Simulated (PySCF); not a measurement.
Constitutional and geometric isomers with formula C3H4O. All species are isolated molecules in the gas phase. One relaxed conformer stands for each flexible species; it need not be the lowest. Strings in code marks are SMILES.

The S1 excitation (TDA) from two functionals at the same geometries (M06-2X/def2-TZVP), both in PySCF: PBE-D3(BJ)/def2-TZVP and M06-2X/def2-TZVP. Excitations are Tamm–Dancoff values on a coarser integration grid. The basis has no diffuse functions, so Rydberg states are missing or too high.

```csv
species,PBE-D3(BJ)/def2-TZVP (eV),M06-2X/def2-TZVP (eV)
`C#COC`,6.12,6.26
`C1[C@@H]2O[C@H]12`,6.37,6.97
`C=C=CO`,4.21,4.55
`C=CC=O` (C–C–C–O torsion 180°),3.25,3.75
`CC#CO`,5.20,6.13
`CC1=CO1`,3.86,5.01
`CC=C=O`,3.57,3.53
`C1CC1=O`,3.69,3.62
`OC1=CC1` (H–O–C–C torsion 180°),5.34,6.34
`OC1C=C1` (H–O–C–C torsion 97°),5.01,5.98
```

Over these rows, drawn at random from the members with no instability flagged (it was tested for open shells, ions and some series alone), PBE minus M06-2X: mean -0.55 eV, from -1.15 eV to +0.07 eV.
